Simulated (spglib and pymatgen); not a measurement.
A powder of Ca(TiS$_{2}$)$_{4}$ is trigonal.

Simulated powder pattern, Ag Kα, λ = 0.560885 Å (kinematic, ideal powder, no thermal factors, no anomalous dispersion; the 18 strongest lines at most, above 1 %, up to 2θ = 30°):

```json
[
 {"2θ (°)": "4.78", "I/Imax (%)": "72"},
 {"2θ (°)": "5.63", "I/Imax (%)": "5.2"},
 {"2θ (°)": "6.27", "I/Imax (%)": "4.7"},
 {"2θ (°)": "10.93", "I/Imax (%)": "10.0"},
 {"2θ (°)": "12.56", "I/Imax (%)": "100"},
 {"2θ (°)": "15.57", "I/Imax (%)": "19"},
 {"2θ (°)": "16.76", "I/Imax (%)": "36"},
 {"2θ (°)": "18.78", "I/Imax (%)": "31"},
 {"2θ (°)": "19.20", "I/Imax (%)": "5.9"},
 {"2θ (°)": "19.39", "I/Imax (%)": "10"},
 {"2θ (°)": "20.69", "I/Imax (%)": "11"},
 {"2θ (°)": "22.66", "I/Imax (%)": "16"},
 {"2θ (°)": "24.49", "I/Imax (%)": "4.5"},
 {"2θ (°)": "25.28", "I/Imax (%)": "9.7"},
 {"2θ (°)": "26.99", "I/Imax (%)": "12"},
 {"2θ (°)": "27.95", "I/Imax (%)": "3.3"},
 {"2θ (°)": "28.09", "I/Imax (%)": "4.3"},
 {"2θ (°)": "29.59", "I/Imax (%)": "14"}
]
```

### Question
What lattice and cell parameters give these lines?

### Answer
Centring R, a = b = 6.8744 Å, c = 20.1761 Å, α = β = 90.00°, γ = 120.00°. Lines: 4.78° (0003), 5.63° (1 0 -1 1), 6.27° (0 1 -1 2), 10.93° (0 2 -2 1), 12.56° (0 2 -2 4), 15.57° (0 2 -2 7), 16.76° (2 0 -2 8), 18.78° (2 2 -4 0), 19.20° (0 0 0 12), 19.39° (2 2 -4 3), 20.69° (2 0 -2 11), 22.66° (4 0 -4 4), 24.49° (4 0 -4 7), 25.28° (0 4 -4 8), 26.99° (2 2 -4 12), 27.95° (0 2 -2 16), 28.09° (0 4 -4 11), 29.59° (2 4 -6 4). The structure behind the pattern has space group R-3m, hexagonal axes (No. 166); the lines alone need not fix it.

Coordinates from mp-1386933 of the Materials Project (computed, not measured). Worked out with spglib and pymatgen to 0.01 Å.
